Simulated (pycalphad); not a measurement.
## Phase fractions of Zn-29.05Al (at.%)

Source of the numbers: pycalphad with the COST 507 light-alloy database (1999); pressure 1 atm. The data set is of 1999 and partly superseded. Amounts are mole fractions of atoms. Diffusion is slow at the low end, where real alloys seldom reach equilibrium.

```json
[
 {"T (K)": "750", "liquid": "1.000", "fcc": "-", "hcp (Zn)": "-"},
 {"T (K)": "700", "liquid": "0.726", "fcc": "0.274", "hcp (Zn)": "-"},
 {"T (K)": "650", "liquid": "-", "fcc": "0.872", "hcp (Zn)": "0.128"},
 {"T (K)": "600", "liquid": "-", "fcc": "0.797", "hcp (Zn)": "0.203"},
 {"T (K)": "550", "liquid": "-", "fcc": "[?]", "hcp (Zn)": "[?]"},
 {"T (K)": "500", "liquid": "-", "fcc": "0.308", "hcp (Zn)": "0.692"},
 {"T (K)": "450", "liquid": "-", "fcc": "[?]", "hcp (Zn)": "[?]"},
 {"T (K)": "400", "liquid": "-", "fcc": "0.297", "hcp (Zn)": "0.703"},
 {"T (K)": "350", "liquid": "-", "fcc": "0.294", "hcp (Zn)": "0.706"}
]
```

Some entries are withheld; supply them.


- 550, fcc: 0.325
- 550, hcp (Zn): 0.675
- 450, fcc: 0.301
- 450, hcp (Zn): 0.699
